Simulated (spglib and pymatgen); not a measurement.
Space group F-43m (No. 216); a = b = c = 7.679 Å, α = β = γ = 90.00°

```tsv
atom	site	symmetry	x	y	z
Pr	4a	-43m	0.0000	0.0000	0.0000
In	4d	-43m	0.7500	0.7500	0.7500
Pt	16e	.3m	0.3757	0.3757	0.3757
```

**Question.** How many optical modes are there at Γ, of which symmetry, and which show in IR and Raman spectra?

**Answer.** Point group -43m, 6 atoms in the primitive cell, 18 modes. Γ = A1 + E + T1 + 4T2. Acoustic: T2. IR active: 3T2. Raman active: A1 + E + 3T2. Silent: T1. (Labels as in phonopy's character tables, standard setting.)

**Question.** Which tensor components does the point group allow?

**Answer.** 
| Quantity | Value |
|---|---|
| Point group | -43m |
| Centre of inversion | no |
| Chiral (Sohncke) group | no |
| Spontaneous polarisation | forbidden |
| Dielectric tensor | 1 independent; non-zero ε11, ε22, ε33 |
| Piezoelectric tensor | 1 independent; non-zero d14, d25, d36 |
| Elastic tensor | 3 independent; non-zero C11, C12, C13, C22, C23, C33, C44, C55, C66 |

(Cartesian frame: a along x, b in the xy plane; Voigt indices.)

Coordinates from mp-1077228 of the Materials Project (computed, not measured). (spglib and pymatgen; tolerance 0.01 Å.)
